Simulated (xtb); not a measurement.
B(H)(F)(vinyl) (C₂H₄BF), SMILES C=CBF. All values are semi-empirical tight-binding results from xtb (GFN2-xTB unless named), good for trends rather than for accurate numbers. Geometry optimised at GFN2-xTB. The values are those of a single conformer.

Optimised geometry:

Bonded distances (Å): B1–H2 1.174, B1–F3 1.319, B1–C4 1.550, C4–C5 1.332, C4–H6 1.085, C5–H7 1.079, C5–H8 1.078. Bond angles (°): H2–B1–F3 116.6, H2–B1–C4 124.5, F3–B1–C4 118.9, B1–C4–C5 123.8, B1–C4–H6 118.4, C5–C4–H6 117.8, C4–C5–H7 122.8, C4–C5–H8 121.2, H7–C5–H8 116.0.
Charge 0, spin multiplicity 1.

The point group as xtb finds it is Cs and the orbital gap is 3.63 eV. The dipole moment is 1.76 D and the zero-point energy comes out as 35.0 kcal/mol. The G − E(el) at 298.15 K (modified RRHO) is 18.0 kcal/mol and the static polarisability (D4 model) is 39.7 bohr³. The solvation energy, GFN2-xTB/ALPB(water) comes out as -1.5 kcal/mol and the solvation energy, GFN2-xTB/ALPB(chcl3) comes out as -3.5 kcal/mol.

Computed IR lines (harmonic; lines under 4 % of the strongest left out, lines within 3 cm⁻¹ merged):
ν (cm⁻¹): 758 (s), 896 (w), 938 (w), 1038 (w), 1043 (w), 1073 (m), 1242 (vs), 1315 (vs), 1412 (m), 1650 (m), 2614 (s), 3040 (m), 3081 (w), 3108 (m) (against the strongest line: vs over 80 %, s over 45 %, m over 15 %, w over 4 %, vw less)

Q: Give the atomic charges and the Wiberg bond orders between heavy atoms. (Estimate from the structure and the level; the computed values follow.)

A: charges (e) B1 0.36, H2 -0.08, F3 -0.26, C4 -0.11, C5 -0.06, H6 0.05, H7 0.05, H8 0.05. Bond orders B1–F3 1.12, B1–C4 1.06, C4–C5 1.92.
